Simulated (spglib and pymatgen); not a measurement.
Space group P6₃/mcm (No. 193); a = b = 9.710 Å, c = 7.236 Å, α = β = 90.00°, γ = 120.00°

```
atom  site  symmetry       x       y       z
----  ----  --------  ------  ------  ------
La      6g       m2m  0.2504  0.2504  0.2500
La      4d       3.2  0.3333  0.6667  0.0000
Pb      6g       m2m  0.6060  0.6060  0.2500
Se      2b      -3.m  0.0000  0.0000  0.0000
```

Q: Which lines does a powder of this crystal give with neutron radiation (λ = 1.5401 Å)?

A: Simulated powder pattern, neutron, λ = 1.5401 Å (kinematic, ideal powder, no thermal factors, coherent scattering alone; the 30 strongest lines at most, above 1 %, up to 2θ = 90°):

```
2θ (°)  I/Imax (%)                    hkl
------  ----------  ---------------------
24.58           10                 (0002)
30.69           79             (2 1 -3 1)
30.79          100             (1 1 -2 2)
31.89           57             (3 0 -3 0)
40.60           21             (3 1 -4 1)
44.92           33             (2 2 -4 2)
47.26           36             (2 1 -3 3)
48.80           13             (3 2 -5 1)
49.62           14             (4 1 -5 0)
50.39           20                 (0004)
54.50           11             (5 0 -5 0)
54.68           12             (3 1 -4 3)
56.14           18             (4 1 -5 2)
58.36           11             (3 3 -6 1)
59.49           13             (4 2 -6 1)
60.65           20             (5 0 -5 2)
60.88           37             (3 0 -3 4)
62.78           11             (5 1 -6 1)
62.83           14             (3 3 -6 2)
63.91           11             (4 2 -6 2)
69.76          9.8             (5 2 -7 0)
70.94           10             (4 2 -6 3)
71.56           19             (2 1 -3 5)
72.20           15             (6 0 -6 2)
73.42           16             (4 1 -5 4)
75.21          9.6             (5 2 -7 2)
77.39           14             (5 0 -5 4)
82.29           21             (1 1 -2 6)
84.97           18  (5 3 -8 2)+(7 0 -7 2)
87.48          9.4             (7 1 -8 0)
```

The structure is the DFT-relaxed one (GGA, GGA+U or r2SCAN) of Materials Project entry mp-1188274. By spglib and pymatgen, symprec 0.01 Å.
